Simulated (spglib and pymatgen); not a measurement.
**ErSCl structure problem**

```
CELL_PARAMETERS angstrom
      3.93669     0.00000     0.00000
      0.00000     5.30902     0.00000
      0.00000     0.00000     7.84007
ATOMIC_POSITIONS crystal
  Er 0.00000 0.00000 0.14506
  Er 0.50000 0.50000 0.85494
  S  0.50000 0.00000 0.90632
  S  0.00000 0.50000 0.09368
  Cl 0.00000 0.50000 0.63238
  Cl 0.50000 0.00000 0.36762
```

**Question.** Give the reciprocal lattice vectors (with 2π) and the volume of the Brillouin zone.

**Answer.** rows in 1/Å:
```
1.5961  0.0000  0.0000
0.0000  1.1835  0.0000
0.0000  0.0000  0.8014
```

Zone volume 1.514 Å⁻³.

**Question.** Reduce the Γ-centred 12×8×6 Monkhorst–Pack mesh by symmetry and time reversal: how many points are left?

**Answer.** 140 of 576.

The structure is the DFT-relaxed one (GGA, GGA+U or r2SCAN) of Materials Project entry mp-27616. Worked out with spglib and pymatgen to 0.01 Å.
